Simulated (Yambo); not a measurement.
Yambo run on ZnTe (wurtzite, space group P6_3mc, No. 186). The wavefunctions come from this Quantum ESPRESSO step (PBE, PseudoDojo stringent norm-conserving files, scalar-relativistic):

```
&CONTROL
  calculation = 'nscf'
  pseudo_dir = './pseudo'
  outdir = './out'
/
&SYSTEM
  ibrav = 0
  nat = 4
  ntyp = 2
  ecutwfc = 106.6
  ecutrho = 426.4
  occupations = 'fixed'
  force_symmorphic = .true.
  nbnd = 395
/
&ELECTRONS
  conv_thr = 4e-09
  diago_full_acc = .true.
  diago_thr_init = 1e-08
/
ATOMIC_SPECIES
Zn 65.3800 Zn.upf
Te 127.6000 Te.upf
CELL_PARAMETERS angstrom
  4.278231810863   0.000000000000   0.000000000000
 -2.139115905432   3.705057431486   0.000000000000
  0.000000000000   0.000000000000   7.037648359000
ATOMIC_POSITIONS crystal
Zn   0.333333333000   0.666666667000   0.000695251100
Zn   0.666666666333   0.333333333667   0.500695251100
Te   0.333333333000   0.666666667000   0.374304748900
Te   0.666666666333   0.333333333667   0.874304748900
K_POINTS automatic
3 3 2 0 0 0
```

Yambo input:

```
rim_cut
gw0
dyson
el_el_corr
HF_and_locXC
ppa
em1d
RandQpts= 1000000
RandGvec= 1 Ry
EXXRLvcs= 106.6 Ry
VXCRLvcs= 426.4 Ry
Chimod= "HARTREE"
% BndsRnXp
 17 | 394 |
%
NGsBlkXp= 12 Ry
% LongDrXp
 1.0 | 1.0 | 1.0 |
%
PPAPntXp= 27.2114 eV
% GbndRnge
 1 | 394 |
%
GTermKind= "BG"
DysSolver= "n"
ExtendOut
% QPkrange
 1 | 1 | 44 | 45 |
 2 | 2 | 44 | 45 |
 5 | 5 | 44 | 45 |
 6 | 6 | 44 | 45 |
%
```

k points by index: 1 = Γ, 2 = A, 5 = K, 6 = H.

Table of the .qp output:

```
#    K-point    Band    Eo [eV]    E [eV]    E-Eo [eV]    Vxc [eV]    Vnlxc [eV]    Sc|Eo [eV]    Sc|E [eV]    dSc/dw|Eo [eV]    Re(Z)    Im(Z)
#
    1    44    0.000000    -0.706875    -0.706875    -15.22890    -17.37537    1.261059    1.439595    -6.871980    0.798375    -0.001348
    1    45    1.369107    1.517196    0.148090    -13.15012    -8.885885    -4.080410    -4.116146    -6.561760    0.805709    -0.001324
    2    44    -0.528152    -1.283498    -0.755346    -14.56225    -16.88603    1.375717    1.568437    -6.941881    0.796741    -0.001373
    2    45    2.197056    2.305152    0.108096    -12.06096    -7.780605    -4.145950    -4.172260    -6.615867    0.804420    -0.001364
    5    44    -2.243345    -3.105828    -0.862483    -13.02190    -15.75511    1.644481    1.870727    -7.137164    0.792211    -0.001456
    5    45    2.917790    2.726745    -0.191045    -8.956419    -5.430349    -3.760201    -3.717115    -6.140831    0.815877    -0.001348
    6    44    -1.415761    -2.190617    -0.774857    -13.47996    -15.81860    1.364059    1.563784    -7.013028    0.795084    -0.001402
    6    45    2.778226    2.815462    0.037236    -11.62374    -7.617646    -3.959922    -3.968853    -6.506524    0.807028    -0.001353
```
(The two width columns are left out.) Convergence of these settings isn't established.

Spin-orbit coupling is not included.

Geometry relaxed with PBEsol.

This is not the ordinary phase of the substance.
